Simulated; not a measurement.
A set of cells, compared by their density of states at the Fermi level.

Cell A: a slab of Al (fcc, Fm-3m) cut along (111), 4 atoms, hexagonal cell of 2.86 Å (7.1 Å²), symmetry P-3m1 within 0.02 Å, 7.0 Å thick under 16 Å of vacuum, in-plane vectors held at the crystal's; planes from bottom to top: Al × 4; all atoms within 0.5 Å of the crystal's sites, in a cell too small to show a reconstruction; spin state with PBE: run without spin, k-point mesh 18×18×1.
```
Al
1.0
    2.85711     0.00000     0.00000
    1.42856     2.47433     0.00000
    0.00000     0.00000    22.99847
Al
4
Direct
  0.00000   0.00000   0.34782
  0.33333   0.33333   0.44992
  0.66667   0.66667   0.55008
  0.00000   0.00000   0.65218
```

Cell B: a slab of Al (fcc, Fm-3m) cut along (111), 6 atoms, hexagonal cell of 2.86 Å (7.1 Å²), symmetry P-3m1 within 0.02 Å, 11.7 Å thick under 16 Å of vacuum, in-plane vectors held at the crystal's; planes from bottom to top: Al × 6; all atoms within 0.5 Å of the crystal's sites, in a cell too small to show a reconstruction; spin state with PBE: run without spin, k-point mesh 18×18×1.
```
Al
1.0
    2.85711     0.00000     0.00000
    1.42856     2.47433     0.00000
    0.00000     0.00000    27.66411
Al
6
Direct
  0.33333   0.33333   0.28850
  0.66667   0.66667   0.37363
  0.00000   0.00000   0.45770
  0.33333   0.33333   0.54230
  0.66667   0.66667   0.62637
  0.00000   0.00000   0.71150
```

Cell C: a slab of Al (fcc, Fm-3m) cut along (111), 8 atoms, hexagonal cell of 2.86 Å (7.1 Å²), symmetry P-3m1 within 0.02 Å, 16.4 Å thick under 16 Å of vacuum, in-plane vectors held at the crystal's; planes from bottom to top: Al × 8; all atoms within 0.5 Å of the crystal's sites, in a cell too small to show a reconstruction; spin state with PBE: run without spin, k-point mesh 18×18×1.
```xyz
8
Lattice="2.8571 0.0000 0.0000 1.4286 2.4743 0.0000 0.0000 0.0000 32.3298" Properties=species:S:1:pos:R:3 pbc="T T T"
Al     2.8571     1.6496     7.9715
Al     0.0000     0.0000    10.3318
Al     1.4286     0.8248    12.6587
Al     2.8571     1.6496    14.9959
Al     0.0000     0.0000    17.3338
Al     1.4286     0.8248    19.6710
Al     2.8571     1.6496    21.9980
Al     0.0000     0.0000    24.3582
```

Cell D: a slab of Al (fcc, Fm-3m) cut along (111), 10 atoms, hexagonal cell of 2.86 Å (7.1 Å²), symmetry P-3m1 within 0.02 Å, 21.0 Å thick under 16 Å of vacuum, in-plane vectors held at the crystal's; planes from bottom to top: Al × 10; all atoms within 0.5 Å of the crystal's sites, in a cell too small to show a reconstruction; spin state with PBE: run without spin, k-point mesh 18×18×1.
```yaml
crystal:
  lattice:
    - [2.85711, 0.00000, 0.00000]
    - [1.42856, 2.47433, 0.00000]
    - [0.00000, 0.00000, 36.99540]
  atoms:
    - { symbol: Al, position: [0.00000, 0.00000, 0.21647] }
    - { symbol: Al, position: [0.33333, 0.33333, 0.28008] }
    - { symbol: Al, position: [0.66667, 0.66667, 0.34270] }
    - { symbol: Al, position: [0.00000, 0.00000, 0.40576] }
    - { symbol: Al, position: [0.33333, 0.33333, 0.46868] }
    - { symbol: Al, position: [0.66667, 0.66667, 0.53132] }
    - { symbol: Al, position: [0.00000, 0.00000, 0.59424] }
    - { symbol: Al, position: [0.33333, 0.33333, 0.65730] }
    - { symbol: Al, position: [0.66667, 0.66667, 0.71992] }
    - { symbol: Al, position: [0.00000, 0.00000, 0.78353] }
```

Plane-wave PAW calculations with the program, its PAW set soft_1, cutoff 420 eV. The structures are at rest with PBE, within the held lattices. Neutral cells; Fermi-Dirac smearing of at most 0.10 eV in the solids, energies taken to zero width. The structures are the rest points that the relaxations reached, not proven lowest. Values are for these cell sizes. A dispersion term ran beside these levels; it doesn't touch the electrons. Both spins, broadened by a Gaussian of 0.2 eV on the run's mesh.

Problem. What does PBE give for the density of states at the Fermi level of each cell (states/eV per atom)?

Solution. 
```json
[
 {"cell": "A", "PBE": "0.51"},
 {"cell": "B", "PBE": "0.44"},
 {"cell": "C", "PBE": "0.41"},
 {"cell": "D", "PBE": "0.41"}
]
```

With PBE the value is lowest for C and D and highest for A.
